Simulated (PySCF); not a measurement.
# Exercise with solution: chemical shift, span and skew from a shielding tensor

Si(H)(F)(vinyl)(NH2) (C₂H₆FNSi), SMILES C=C[SiH](N)F. Atoms are numbered in the order given.

```xyz
11

Si     0.4012    -0.2233     0.4525
N      1.9138     0.3662    -0.0917
F     -0.1175    -1.5537    -0.3560
C     -0.9126     1.0576     0.1582
C     -2.0111     0.7820    -0.5559
H      0.5623    -0.6519     1.8647
H      2.7843    -0.0888     0.1603
H      1.9926     0.8655    -0.9712
H     -0.7904     2.0682     0.5705
H     -2.1718    -0.2142    -0.9841
H     -2.7906     1.5304    -0.7438
```

Geometry: ωB97X-D3(BJ)/def2-SVP. The structure was generated by enumeration, and PubChem lists no compound with its InChIKey, so it may never have been made. The values are those of a single conformer.

GIAO shieldings from KT2/pcSseg-1 run with PySCF, non-relativistic, no solvent. The symmetric part of the tensor of Si1 has the principal values 348.4, 390.0, 415.1 ppm. The same nucleus in TMS has σ = 361.9 ppm at this level (PySCF, at its B3LYP-D3(BJ)/def2-TZVP geometry).

Task: Work out the isotropic shielding, the ²⁹Si shift against TMS, the span and the skew.

Result: 
σ(iso) = (σ11 + σ22 + σ33)/3 = 384.5 ppm. δ = σ(ref) − σ(iso) = 361.9 − (384.5) = -22.6 ppm.
Span Ω = σ33 − σ11 = 66.7 ppm. Skew κ = 3(σ(iso) − σ22)/Ω = -0.25. Tumbling in solution averages the tensor to δ; in a static solid the shielding alone would spread this spin-1/2 line over Ω.
